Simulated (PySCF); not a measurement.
Gas-phase reaction: 3 BH2 + N + 2 NH3 ⇌ 3 H2BNH2

Energies from PySCF, thermal terms from the rigid-rotor harmonic-oscillator model, ideal gas at 1 bar. † marks an energy on the PBE0/def2-TZVP geometry and frequencies; other levels use their own. 6-31G* has spherical d functions here. Open shells (unrestricted): BH2 (multiplicity 2), N (multiplicity 4); the rest are closed-shell singlets. B3LYP is the form with VWN-RPA correlation. H2BNH2: computed as isolated molecules; such fragments, hydroxides, amides, oligomers or adducts are transient or little studied in the gas.

| level | ΔH°(298 K), kJ |
|---|---|
| B3LYP/def2-TZVP† | … |
| HF/6-31G* | -1156 |
| M06-2X/def2-TZVP† | -1613 |
| PBE/def2-SVP | … |
| r2SCAN/def2-TZVP† | -1575 |

Question: Some entries are withheld; supply them.

Answer: 
- B3LYP/def2-TZVP†, ΔH°(298 K), kJ: -1596
- PBE/def2-SVP, ΔH°(298 K), kJ: -1707
